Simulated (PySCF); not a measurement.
Gas-phase reaction: 3 F2 + 3 H2O + O3 = 6 HOF

Energies from PySCF, thermal terms from the rigid-rotor harmonic-oscillator model, ideal gas at 1 bar. The comparison is the NASA 1993 polynomial table, which mixes measured and estimated data. After a fit of one offset per element over all species, the range-separated, M06-2X, PBE0/def2-QZVP and CCSD(T)/def2-TZVPP enthalpies, where run, lie to one side of the table for O3 (+19 kJ/mol): a fault of the table's entry, another state or a shared error of the levels is possible; this was not checked at source. † marks an energy on the PBE0/def2-TZVP geometry and frequencies; other levels use their own. 6-31G* has spherical d functions here. All species are closed-shell singlets. B3LYP is the form with VWN-RPA correlation. The harmonic model lacks anharmonicity and excited electronic states, which grow with temperature; levels with a mode under 35 cm⁻¹ are left out. Strong static correlation: O3. The table's entry may be an old estimate for HOF (not checked at source).

```csv
level,"ΔH°(298 K), kJ",minus table,"ΔG°(1800 K), kJ"
table,-6.3,-,106.0
B3LYP/6-31G*,-15.1,-8.8,91.4
BLYP/def2-TZVP†,41.0,47.3,149.2
HF/6-31G*,-128.2,-121.9,-16.2
PBE0/def2-TZVP,7.7,14.0,115.9
r2SCAN/def2-TZVP†,31.8,38.1,140.0
```
